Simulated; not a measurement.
```
SiRh
1.0
    1.53208    -4.45337     0.00000
    1.53208     4.45337     0.00000
    0.00000     0.00000     3.98005
Si Rh
2 2
Direct
  0.58918   0.41082   0.75000
  0.41082   0.58918   0.25000
  0.85968   0.14032   0.75000
  0.14032   0.85968   0.25000
```

Question: Find the space group, the conventional cell and the occupied Wyckoff positions.

Answer: Orthorhombic, point group mmm, Pearson symbol oS8; the primitive cell holds 4 atoms. Sites, in one of the equivalent choices of origin:

Space group Cmcm (No. 63); a = 3.064 Å, b = 8.907 Å, c = 3.980 Å, α = β = γ = 90.00°

```json
[
 {"atom": "Si", "site": "4c", "symmetry": "m2m", "x": "0.0000", "y": "0.5892", "z": "0.2500"},
 {"atom": "Rh", "site": "4c", "symmetry": "m2m", "x": "0.0000", "y": "0.1403", "z": "0.7500"}
]
```

The structure was relaxed: PBE, not spin-polarised, no dispersion term. These elements were put into this structure type; it need not be a real phase. By spglib and pymatgen, symprec 0.01 Å.
